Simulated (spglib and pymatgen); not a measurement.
# Cs3TlO3 in P2₁/c

Space group P2₁/c (No. 14); a = 8.296 Å, b = 7.373 Å, c = 11.955 Å, α = 90.00°, β = 94.81°, γ = 90.00°

```tsv
atom	site	symmetry	x	y	z
Cs	4e	1	0.3515	0.1754	0.4283
Cs	4e	1	0.0485	0.3738	0.1553
Cs	4e	1	0.6278	0.1840	0.1931
Tl	4e	1	0.1620	0.9112	0.0686
O	4e	1	0.2528	0.6471	0.0371
O	4e	1	0.1005	0.4545	0.4018
O	4e	1	0.2983	0.0647	0.1944
```

Task: Generate every atomic position in the conventional cell.

Result: 28 atoms, in fractional coordinates:

```
atom       x       y       z
----  ------  ------  ------
Cs    0.3515  0.1754  0.4283
Cs    0.3515  0.3246  0.9283
Cs    0.6485  0.6754  0.0717
Cs    0.6485  0.8246  0.5717
Cs    0.0485  0.1262  0.6553
Cs    0.0485  0.3738  0.1553
Cs    0.9515  0.6262  0.8447
Cs    0.9515  0.8738  0.3447
Cs    0.3722  0.6840  0.3069
Cs    0.3722  0.8160  0.8069
Cs    0.6278  0.1840  0.1931
Cs    0.6278  0.3160  0.6931
Tl    0.1620  0.5888  0.5686
Tl    0.1620  0.9112  0.0686
Tl    0.8380  0.0888  0.9314
Tl    0.8380  0.4112  0.4314
O     0.2528  0.6471  0.0371
O     0.2528  0.8529  0.5371
O     0.7472  0.1471  0.4629
O     0.7472  0.3529  0.9629
O     0.1005  0.0455  0.9018
O     0.1005  0.4545  0.4018
O     0.8995  0.5455  0.5982
O     0.8995  0.9545  0.0982
O     0.2983  0.0647  0.1944
O     0.2983  0.4353  0.6944
O     0.7017  0.5647  0.3056
O     0.7017  0.9353  0.8056
```

Structure: Materials Project mp-756122, relaxed with DFT. By spglib and pymatgen, symprec 0.01 Å.
